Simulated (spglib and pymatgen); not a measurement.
## LiMnF4 in Imma

Space group Imma (No. 74); a = 6.3560 Å, b = 6.6517 Å, c = 6.4198 Å, α = β = γ = 90.00°

```csv
atom,site,symmetry,x,y,z
Li,4e,mm2,0.0000,0.2500,0.2625
Mn,4d,.2/m.,0.2500,0.2500,0.7500
F,8h,m..,0.0000,0.5550,0.2470
F,8i,.m.,0.2561,0.2500,0.0377
```

Problem. How many optical modes are there at Γ, of which symmetry, and which show in IR and Raman spectra?

Solution. Point group mmm, 12 atoms in the primitive cell, 36 modes. Γ = 5Ag + 2B1g + 4B2g + 4B3g + 3Au + 7B1u + 5B2u + 6B3u. Acoustic: B1u + B2u + B3u. IR active: 6B1u + 4B2u + 5B3u. Raman active: 5Ag + 2B1g + 4B2g + 4B3g. Silent: 3Au. (Labels as in phonopy's character tables, standard setting.)

Structure: Materials Project mp-756108, relaxed with DFT. (spglib and pymatgen; tolerance 0.01 Å.)
